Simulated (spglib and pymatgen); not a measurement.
Space group Cmcm (No. 63); a = 4.148 Å, b = 15.782 Å, c = 6.561 Å, α = β = γ = 90.00°

```json
[
 {"atom": "Nd", "site": "4c", "symmetry": "m2m", "x": "0.0000", "y": "0.1143", "z": "0.2500"},
 {"atom": "Al", "site": "4b", "symmetry": "2/m..", "x": "0.0000", "y": "0.5000", "z": "0.0000"},
 {"atom": "Al", "site": "4c", "symmetry": "m2m", "x": "0.0000", "y": "0.0774", "z": "0.7500"},
 {"atom": "Al", "site": "8f", "symmetry": "m..", "x": "0.0000", "y": "0.3083", "z": "0.0516"},
 {"atom": "Ni", "site": "4c", "symmetry": "m2m", "x": "0.0000", "y": "0.2230", "z": "0.7500"}
]
```

Problem. List all atoms of the conventional cell.

Solution. 24 atoms, in fractional coordinates:

```
atom       x       y       z
----  ------  ------  ------
Nd    0.0000  0.1143  0.2500
Nd    0.0000  0.8857  0.7500
Nd    0.5000  0.3857  0.7500
Nd    0.5000  0.6143  0.2500
Al    0.0000  0.5000  0.0000
Al    0.0000  0.5000  0.5000
Al    0.5000  0.0000  0.0000
Al    0.5000  0.0000  0.5000
Al    0.0000  0.0774  0.7500
Al    0.0000  0.9226  0.2500
Al    0.5000  0.4226  0.2500
Al    0.5000  0.5774  0.7500
Al    0.0000  0.3083  0.0516
Al    0.0000  0.3083  0.4484
Al    0.0000  0.6917  0.5516
Al    0.0000  0.6917  0.9484
Al    0.5000  0.1917  0.5516
Al    0.5000  0.1917  0.9484
Al    0.5000  0.8083  0.0516
Al    0.5000  0.8083  0.4484
Ni    0.0000  0.2230  0.7500
Ni    0.0000  0.7770  0.2500
Ni    0.5000  0.2770  0.2500
Ni    0.5000  0.7230  0.7500
```

Structure: Materials Project mp-1102135, relaxed with DFT. (spglib and pymatgen; tolerance 0.01 Å.)
